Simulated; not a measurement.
# Input and output of a self-consistent single point for AlTlO2 (Pna2_1, 16 atoms in the cell) (unnamed code)

Level of theory: revPBE, default PAW files made with PBE (plane waves; the unnamed code).

The input file:

Input for a build of the unnamed code from before 0.2:
```yaml
crystal:
  lattice:
    - [6.14950800, 0.00000000, 0.00000000]
    - [0.00000000, 7.26237300, 0.00000000]
    - [0.00000000, 0.00000000, 5.85635200]
  atoms:
    - { symbol: Tl, position_ang: [0.51040916, 4.53898312, 0.00000000] }
    - { symbol: Tl, position_ang: [5.63909884, 2.72338988, 2.92817600] }
    - { symbol: Tl, position_ang: [3.58516316, 6.35457638, 0.00000000] }
    - { symbol: Tl, position_ang: [2.56434484, 0.90779663, 2.92817600] }
    - { symbol: Al, position_ang: [0.47966162, 0.90779663, 0.00000000] }
    - { symbol: Al, position_ang: [5.66984638, 6.35457638, 2.92817600] }
    - { symbol: Al, position_ang: [3.55441562, 2.72338988, 0.00000000] }
    - { symbol: Al, position_ang: [2.59509238, 4.53898312, 2.92817600] }
    - { symbol: O, position_ang: [0.41816654, 0.81338578, 2.13756848] }
    - { symbol: O, position_ang: [5.73134146, 6.44898722, 5.06574448] }
    - { symbol: O, position_ang: [3.49292054, 2.81780072, 2.13756848] }
    - { symbol: O, position_ang: [2.65658746, 4.44457228, 5.06574448] }
    - { symbol: O, position_ang: [0.58420326, 4.64791872, 2.31325904] }
    - { symbol: O, position_ang: [5.56530474, 2.61445428, 5.24143504] }
    - { symbol: O, position_ang: [3.65895726, 6.24564078, 2.31325904] }
    - { symbol: O, position_ang: [2.49055074, 1.01673222, 5.24143504] }
kpoints:
  mp_grid:
    grid: [4, 3, 4]
hamiltonian:
  xc: revpbe
  pseudopotentials:
    kind: paw
scf:
  occupations:
    method: fermi_dirac
    width: 0.136
output:
  forces: true
  eigenvalues: true
  stress: true
```

Output, abridged:

```
WARN basis.ecutwfc = 420 eV, the default
WARN dft: RAYON_NUM_THREADS=1 ignored (pool sized by the plan → 1); use --threads N
scf.n_bands auto-derived: 73 (N_el = 112.0; filled up to band 56; 72 by the electrons, moments and atoms)
Pseudopotentials: kind: paw
Pseudopotential: Tl, paw, valence charge 13
Pseudopotential: Al, paw, valence charge 3
Pseudopotential: O, paw, valence charge 6
Crystal: 16 atoms, lattice volume = 261.545 Å³
Basis set: ecut = 420 eV, 5119 PW (Γ), exchange–correlation on 90×100×80 points (8 copies of the dense FFT grid, shifted against one another)
Bands: 73, of which v1, the nominal top of the filled ones, is band 56 counted from 1 (55 counted from 0)
Symmetry: 4 space group operations
Space group: Pna21 (ITA 33), of the structure as read, at distance tolerance 6.4e-5 Å
k-points: 18 of 48 (time reversal used)
PAW frozen core: Tl, regenerated for the run's functional, and the local potential with it
PAW frozen core: Al, regenerated for the run's functional, and the local potential with it
PAW frozen core: O, regenerated for the run's functional, and the local potential with it
Initial density: superposition of atomic densities (neutral atoms: chi_scale 0, normalization atom), corrected by the library's trained network
Initial wavefunctions: pseudopotential atomic-orbital guess
Eigensolver: davidson
Functional: x = revpbe(κ = 1.245, μ = 0.2195149727645171), c = pbe(β = 0.06672455060314922)
SCF iter   1: F=—  HF=-52525.254942 eV  |F-HF|=—  |Δ(HF+E_count)|=         —  Δρ=4.98e-3  dr2=6.36e-2  ethr=1.77e-3  ⟨swp⟩=6.4  Hψ=5142  notcnv=0  defer=1
all-band conjugate gradients solve this SCF's bands
preconditioner: auto → Kerker (q_TF=auto, 2.369 Å⁻¹)
SCF iter   2: F=—  HF=-52525.252266 eV  |F-HF|=—  |Δ(HF+E_count)|=   2.68e-3  Δρ=2.70e-3  dr2=2.95e-2  ethr=5.68e-5  ⟨swp⟩=1.0  Hψ=1512  notcnv=0  defer=1
SCF iter   3: F=—  HF=-52525.247767 eV  |F-HF|=—  |Δ(HF+E_count)|=   4.50e-3  Δρ=6.18e-4  dr2=2.53e-3  ethr=2.64e-5  ⟨swp⟩=2.1  Hψ=1770  notcnv=0  defer=1
SCF iter   4: F=—  HF=-52525.247237 eV  |F-HF|=—  |Δ(HF+E_count)|=   5.31e-4  Δρ=1.99e-4  dr2=1.57e-4  ethr=2.25e-6  ⟨swp⟩=2.2  Hψ=1925  notcnv=0  defer=1
SCF iter   5: F=—  HF=-52525.247247 eV  |F-HF|=—  |Δ(HF+E_count)|=   1.04e-5  Δρ=7.30e-5  dr2=1.28e-5  ethr=1.40e-7  ⟨swp⟩=2.4  Hψ=2272  notcnv=0  defer=1
SCF iter   6: F=—  HF=-52525.247257 eV  |F-HF|=—  |Δ(HF+E_count)|=   9.98e-6  Δρ=2.36e-5  dr2=2.16e-6  ethr=1.14e-8  ⟨swp⟩=2.0  Hψ=2313  notcnv=0  defer=1
SCF iter   7: F=—  HF=-52525.247259 eV  |F-HF|=—  |Δ(HF+E_count)|=   1.93e-6  Δρ=6.58e-6  dr2=2.43e-7  ethr=1.92e-9  ⟨swp⟩=2.1  Hψ=1890  notcnv=0  defer=1
SCF iter   8: F=-52525.247259 eV  HF=-52525.247259 eV  |F-HF|=2.24e-9  |Δ(HF+E_count)|=   4.91e-8  Δρ=2.11e-6  dr2=1.67e-8  ethr=8.93e-11  ⟨swp⟩=9.6  Hψ=4781  notcnv=0
SCF 1 converged in 8 iterations: F = -52525.247259 eV  dr2 = 1.67e-8
SCF converged after 8 iterations
Free energy (F): -52525.247259 eV
Harris-Foulkes:  -52525.247259 eV  (|F-HF|=2.24e-9)
Internal energy: -52525.056563 eV  (E = F + TS)
E sigma→0 (E₀):  -52525.151911 eV
Entropy (-TS):   -0.190696 eV (-11.919 meV/atom)
Fermi energy:    8.876682 eV
--- Per-component energies (eV) ---
  E_band       = -77.686995
  E_kinetic    = 2827.931601
  E_local      = -7503.764179  (includes V_loc(G=0)·N_el)
  E_nonlocal   = 1683.433288
  E_hartree    = 2868.704539
  E_xc         = -1673.788345
  E_vxc        = -1435.162045  (∫ρ·V_xc dr)
  E_paw        = -43846.776724  (= ΣΔE_a)
  E_vpaw       = -1387.553501  (= ΣTr[D̂ρ^β])
  E_aug_tail   = 0.018740  (compensation charges beyond the density's cutoff)
  E_ewald      = -6880.913774
  E_core_change = 0.098289  (= ΣΔE_core)
  E_smearing   = -0.190696  (= −TS)
  E_closure    = -0.000000  (closes the sum)
  Σ components = -52525.247259   (vs F -52525.247259, Δ=0.00e0)
--- Forces (eV/Å), atoms counted from 1 ---
  atom   1  Tl     0.04794104    -0.18405147     0.22613188
  atom   2  Tl    -0.04794104     0.18405147     0.22613188
  atom   3  Tl     0.04794104     0.18405147     0.22613188
  atom   4  Tl    -0.04794104    -0.18405147     0.22613188
  atom   5  Al    -0.12243557     0.01384852    -0.00896716
  atom   6  Al     0.12243557    -0.01384852    -0.00896716
  atom   7  Al    -0.12243557    -0.01384852    -0.00896716
  atom   8  Al     0.12243557     0.01384852    -0.00896716
  atom   9  O     -1.65239571    -3.29137108    -2.59735303
  atom  10  O      1.65239571     3.29137108    -2.59735303
  atom  11  O     -1.65239571     3.29137108    -2.59735303
  atom  12  O      1.65239571    -3.29137108    -2.59735303
  atom  13  O      1.92640125     3.18315670     2.38018710
  atom  14  O     -1.92640125    -3.18315670     2.38018710
  atom  15  O      1.92640125    -3.18315670     2.38018710
  atom  16  O     -1.92640125     3.18315670     2.38018710
  max |Σ_I F_I| component: 4.83e-6 eV/Å
--- Stress (GPa, compression-positive) ---
       -0.441055       0.000000       0.000000
        0.000000       2.136851       0.000000
        0.000000       0.000000       1.505290
  P = ⅓ Tr σ = 1.0670 GPa (10.670 kbar)
  The stress holds the Pulay correction. Without it, at fixed plane waves, as pw.x and ABINIT print it: P = 0.7292 GPa
--- Band table (eV; the first three rows and the last of 18) ---
  k-point 0: bands = ["-11.3220", "-11.0171", "-10.9234", "-10.9191", "-10.8402", "-10.8218", "-10.7842", "-10.7507", "-2.9012", "-2.8786", "-2.8717", "-2.8526", "-2.8105", "-2.8057", "-2.7869", "-2.7703", "-2.7127", "-2.7039", "-2.6564", "-2.6188", [...]
  k-point 1: bands = ["-11.2656", "-10.9914", "-10.9912", "-10.8861", "-10.8661", "-10.8054", "-10.7984", "-10.7551", "-2.8989", "-2.8928", "-2.8866", "-2.8706", "-2.8324", "-2.8093", "-2.7861", "-2.7550", "-2.7238", "-2.6993", "-2.6877", "-2.6475", [...]
  k-point 2: bands = ["-11.1291", "-11.1291", "-10.9286", "-10.9286", "-10.8381", "-10.8381", "-10.7742", "-10.7742", "-2.9164", "-2.9164", "-2.8891", "-2.8891", "-2.8215", "-2.8215", "-2.7964", "-2.7964", "-2.7030", "-2.7030", "-2.6728", "-2.6728", [...]
  k-point 17: bands = ["-10.9976", "-10.9976", "-10.9954", "-10.9954", "-10.8393", "-10.8393", "-10.8382", "-10.8382", "-2.9483", "-2.9483", "-2.8538", "-2.8538", "-2.8316", "-2.8316", "-2.7527", "-2.7527", "-2.7120", "-2.7120", "-2.6895", [...]
```

The run converged in 8 iterations.

The starting cell was generated: these elements placed on a structure prototype, without a prior relaxation; it need not be a known phase or ordering of this composition. Spin-orbit coupling is off. Forces in this geometry exceed 1 eV/Å. The unnamed code's pressure includes its estimate of the finite-basis (Pulay) stress. The run gives no clean gap (levels at the Fermi energy touch, overlap or are partly filled at this smearing), which alone does not show that the compound is a metal.
